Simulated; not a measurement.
## Relaxation of the atoms of MgZn₂ (P1, 6 atoms in the cell) at several settings

```xyz
6
Lattice="2.9868 0.0000 0.0000 -1.4934 2.5866 0.0000 0.0000 0.0000 13.5265" Properties=species:S:1:pos:R:3 pbc="T T T"
Mg     1.5001     0.8798     3.3689
Mg    -0.0117     1.7076    10.1390
Zn    -0.0281     1.7026     5.7212
Zn     1.4960     0.8599     7.7954
Zn     1.5013     0.8851    12.5153
Zn     0.0225     1.7248     1.0396
```

Base: LDA (PW92), default PAW files made with PBE. Its settings: kpoints.mp_grid.grid = 9 9 2; hamiltonian.xc = lda; hamiltonian.pseudopotentials = {kind: paw} (the program's default PAW files); scf.occupations.method = cold; scf.occupations.width = 0.1 eV. Starting volume 17.42 Å³ per atom.

Each line gives the change from the base single point and the result:

- atoms moved at random; relax: default → atoms; relax.f_tol: default → 0.1 eV/Å: pressure -5.52 GPa; largest force (vector length) 0.132 eV/Å; relaxation steps 2; free energy against the base single point 0.7 meV/atom.
- atoms moved at random; relax: default → atoms; relax.f_tol: default → 0.005 eV/Å: pressure -5.49 GPa; relaxation steps 4; free energy against the base single point -0.9 meV/atom.
- atoms moved at random; relax: default → atoms; relax.f_tol: default → 0.03 eV/Å: pressure -5.48 GPa; largest force (vector length) 0.016 eV/Å; relaxation steps 3; free energy against the base single point -0.8 meV/atom.

The starting cell comes from a database of computed structures (which also holds hypothetical and non-ambient phases and stackings), without a prior relaxation at this level. Its atoms were displaced at random from the sites of space group no. 194. The program's pressure includes its estimate of the finite-basis (Pulay) stress.

Keys are those of the program.
